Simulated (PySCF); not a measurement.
C₂HO₃, multiplicity 2. Atoms are numbered in the order given.

```xyz
6

O      0.0762     2.0815     0.0000
C      0.0509     0.9175     0.0000
C     -0.1083    -0.4861     0.0000
O     -1.2139    -1.0020     0.0000
O      1.0738    -1.1421     0.0000
H      0.8554    -2.0871     0.0000
```
Charge 0, spin multiplicity 2.

Geometry optimised at ωB97X-D3(BJ)/def2-SVP. The geometry has at least one imaginary mode, so it is a saddle point at that level. The isomer is the one that the SMILES or the coordinates give; other isomers of the formula were not compared. One conformer was computed; it need not be the lowest.

Level of theory: PySCF with r2SCAN/def2-TZVP.

The molecule is in vacuum.

```
Property                                                                                                         Value
---------------------------------------------------------------------------------------------  -----------------------
total energy                                                                                        -302.40424 hartree
point group                                                                                                         Cs
α spin, highest occupied and lowest empty level                                                     -5.00 and -2.93 eV
β spin, highest occupied and lowest empty level                                                     -7.68 and -3.38 eV
dipole moment                                                                                                   1.76 D
quadrupole, principal values (traceless, Buckingham form, about the centre of nuclear charge)    -6.99, 0.98, 6.01 D·Å
mean static polarisability                                                                        34.0 bohr³ (5.04 Å³)
polarisability, principal values                                                                19.9, 30.6, 51.5 bohr³
⟨S²⟩                                                                                           0.754 (pure state 0.75)
```
